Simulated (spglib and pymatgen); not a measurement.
## Sm$_{3}$TlC in Pm-3m

Space group Pm-3m (No. 221); a = b = c = 5.042 Å, α = β = γ = 90.00°

```json
[
 {"atom": "Sm", "site": "3c", "symmetry": "4/mm.m", "x": "0.0000", "y": "0.5000", "z": "0.5000"},
 {"atom": "Tl", "site": "1a", "symmetry": "m-3m", "x": "0.0000", "y": "0.0000", "z": "0.0000"},
 {"atom": "C", "site": "1b", "symmetry": "m-3m", "x": "0.5000", "y": "0.5000", "z": "0.5000"}
]
```

### Question
Expand the sites to the full conventional cell.

### Answer
5 atoms, in fractional coordinates:

```tsv
atom	x	y	z
Sm	0.0000	0.5000	0.5000
Sm	0.5000	0.0000	0.5000
Sm	0.5000	0.5000	0.0000
Tl	0.0000	0.0000	0.0000
C	0.5000	0.5000	0.5000
```

Coordinates from mp-10606 of the Materials Project (computed, not measured). (spglib and pymatgen; tolerance 0.01 Å.)
